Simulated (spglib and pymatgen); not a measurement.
This cell was written in a non-standard basis with a shifted origin.

```
Dy2CuGe6
1.0
    0.00000    -2.02642   -10.69496
    4.07883     2.02642    10.69496
    4.07883    -4.05283     0.00000
Cu Dy Ge
1 2 6
Direct
  0.24314   0.27723   0.44489
  0.40754   0.33203   0.89009
  0.40176   0.99677   0.22535
  0.56882   0.38579   0.33633
  0.28599   0.95818   0.76394
  0.55981   0.71612   0.50600
  0.56047   0.71634   0.00578
  0.20872   0.59909   0.12303
  0.21055   0.59970   0.62242
```

Question: Find the space group, the conventional cell and the occupied Wyckoff positions.

Answer: Orthorhombic, point group mm2, Pearson symbol oS18; the primitive cell holds 9 atoms. Sites, in one of the equivalent choices of origin:

Space group Amm2 (No. 38); a = 4.079 Å, b = 4.053 Å, c = 21.390 Å, α = β = γ = 90.00°

```
atom  site  symmetry       x       y       z
----  ----  --------  ------  ------  ------
Dy      2a       mm2  0.0000  0.0000  0.9954
Dy      2a       mm2  0.0000  0.0000  0.3307
Cu      2b       mm2  0.5000  0.5000  0.2759
Ge      2a       mm2  0.0000  0.0000  0.7148
Ge      2a       mm2  0.0000  0.0000  0.5983
Ge      2b       mm2  0.5000  0.5000  0.9568
Ge      2b       mm2  0.5000  0.5000  0.3844
Ge      2b       mm2  0.5000  0.5000  0.5977
Ge      2b       mm2  0.5000  0.5000  0.7150
```

The structure is the DFT-relaxed one (GGA, GGA+U or r2SCAN) of Materials Project entry mp-1095027. Worked out with spglib and pymatgen to 0.01 Å.
